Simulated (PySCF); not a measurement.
Gas-phase reaction: SiCl + 3 F → SiF2 + ClF

Method: PySCF energies plus ideal-gas RRHO corrections (1 bar). Table values come from the NASA 1993 polynomials. After a fit of one offset per element over all species, the range-separated, M06-2X, PBE0/def2-QZVP and CCSD(T)/def2-TZVPP enthalpies, where run, lie to one side of the table for SiCl (-55 kJ/mol), SiF2 (-43 kJ/mol): a fault of the table's entry, another state or a shared error of the levels is possible; this was not checked at source. † marks an energy on the PBE0/def2-TZVP geometry and frequencies. Open shells (unrestricted): SiCl (multiplicity 2), F (multiplicity 2); the rest are closed-shell singlets. Spin-orbit splitting is ignored; it lowers the true energy and changes the entropy of SiCl, F. The table's entry may be an old estimate for SiCl, SiF2, ClF (not checked at source).

BLYP/def2-TZVP† gives ΔH°(298 K) = -1088.0 kJ.

Task: What does LDA/def2-TZVP† give, and where does the table lie?

Result: LDA/def2-TZVP†: -1321.2 kJ. Table: -1074.7 kJ.
